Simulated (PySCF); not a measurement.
Gas-phase reaction: SiF3 + SiH3 = SiHF + SiH2F2

Energies from PySCF, thermal terms from the rigid-rotor harmonic-oscillator model, ideal gas at 1 bar. † marks an energy on the PBE0/def2-TZVP geometry and frequencies; other levels use their own. MP2 freezes the core. 6-31G* has spherical d functions here. Open shells (unrestricted): SiF3 (multiplicity 2), SiH3 (multiplicity 2); the rest are closed-shell singlets. B3LYP is the form with VWN-RPA correlation. SiHF: computed as isolated molecules; such fragments, hydroxides, amides, oligomers or adducts are transient or little studied in the gas. MP2 isn't extrapolated to the basis-set limit; its ΔH°(298 K) is -109.3 kJ in def2-SVP and -112.2 kJ in def2-TZVPP. The harmonic model lacks anharmonicity and excited electronic states, which grow with temperature; levels with a mode under 35 cm⁻¹ are left out.

```csv
level,"ΔE electronic, kJ","ΔH°(298 K), kJ","ΔS°(298 K), J/K","ΔG°(1800 K), kJ"
B3LYP/6-31G*,-123,-119,1,-114
HF/6-31G*,-72,-67,2,-64
MP2/def2-SVP†,-112,-109,2,-106
PBE0/def2-QZVP†,-101,-98,2,-95
PBE0/def2-SVP†,-105,-102,2,-99
PBE0/def2-TZVP,-101,-98,2,-95
```
ΔH° is lowest at B3LYP/6-31G* and highest at HF/6-31G*. No reference value is set beside these.
